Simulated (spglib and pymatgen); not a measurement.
Simulated powder pattern, Co Kα, λ = 1.79026 Å (kinematic, ideal powder, no thermal factors, no anomalous dispersion; the 14 strongest lines at most, above 1 %, up to 2θ = 90°):

```
2θ (°)  I/Imax (%)
------  ----------
24.57           13
40.25           26
41.50          100
42.78           24
48.29           87
48.79           41
49.34           41
49.95           76
50.36           22
52.51           19
74.01           19
77.47           17
80.22           19
82.34           19
```

Q: Pick the candidate that matches the pattern.
(A) CeFeCo, Imma (No. 74), a = 4.9089 Å, b = 5.2029 Å, c = 7.1525 Å, α = β = γ = 90.00°
(B) CeDyFe4, F-43m (No. 216), a = b = c = 7.3351 Å, α = β = γ = 90.00°
(C) Nb2FeCo3, P6₃/mmc (No. 194), a = b = 4.8020 Å, c = 7.6806 Å, α = β = 90.00°, γ = 120.00°
(D) PrFeCo4, P-6m2 (No. 187), a = b = 5.0701 Å, c = 3.9414 Å, α = β = 90.00°, γ = 120.00°

A: A, CeFeCo, Imma (No. 74), a = 4.9089 Å, b = 5.2029 Å, c = 7.1525 Å, α = β = γ = 90.00°

Other candidates: PrFeCo4, DFT-relaxed, Materials Project mp-1219989; CeDyFe4, DFT-relaxed, Materials Project mp-1226639; Nb2FeCo3, DFT-relaxed, Materials Project mp-1220766.

Structure: Materials Project mp-1226668, relaxed with DFT. By spglib and pymatgen, symprec 0.01 Å.
